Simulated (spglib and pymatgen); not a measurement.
```yaml
crystal:
  lattice:
    - [3.67077, 0.00000, 0.00000]
    - [0.00000, 3.67077, 0.00000]
    - [0.00000, 0.00000, 3.67077]
  atoms:
    - { symbol: Nd, position: [0.00000, 0.00000, 0.00000] }
    - { symbol: Zn, position: [0.50000, 0.50000, 0.50000] }
```

Problem. Compute the reciprocal basis b1, b2, b3 (a_i·b_j = 2π δ_ij).

Solution. rows in 1/Å:
```
1.7117  0.0000  0.0000
0.0000  1.7117  0.0000
0.0000  0.0000  1.7117
```

Zone volume 5.015 Å⁻³.

Problem. Reduce the Γ-centred 6×6×6 Monkhorst–Pack mesh by symmetry and time reversal: how many points are left?

Solution. 20 of 216.

Coordinates from mp-1053 of the Materials Project (computed, not measured). Analysis: spglib and pymatgen, 0.01 Å.
